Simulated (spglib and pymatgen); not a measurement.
# S in Pnnm

```cif
data_S24
_chemical_formula_sum 'S24'
_space_group_name_H-M_alt 'Pnnm'
_space_group_IT_number 58
_space_group_name_Hall '-P 2 2n'
_cell_length_a 4.81074
_cell_length_b 9.26908
_cell_length_c 14.90887
_cell_angle_alpha 90.000
_cell_angle_beta 90.000
_cell_angle_gamma 90.000
loop_
_atom_site_label
_atom_site_type_symbol
_atom_site_symmetry_multiplicity
_atom_site_Wyckoff_symbol
_atom_site_fract_x
_atom_site_fract_y
_atom_site_fract_z
_atom_site_occupancy
S1 S 8 h 0.00763 0.31216 0.11194 1
S2 S 4 e 0.00000 0.00000 0.22412 1
S3 S 4 g 0.22596 0.73139 0.00000 1
S4 S 8 h 0.23329 0.13067 0.14217 1
```

**Question.** Do the factor-group analysis of the Γ-point phonons.

**Answer.** Point group mmm, 24 atoms in the primitive cell, 72 modes. Γ = 9Ag + 9B1g + 9B2g + 9B3g + 8Au + 8B1u + 10B2u + 10B3u. Acoustic: B1u + B2u + B3u. IR active: 7B1u + 9B2u + 9B3u. Raman active: 9Ag + 9B1g + 9B2g + 9B3g. Silent: 8Au. (Labels as in phonopy's character tables, standard setting.)

Coordinates from mp-558014 of the Materials Project (computed, not measured). Analysis: spglib and pymatgen, 0.01 Å.
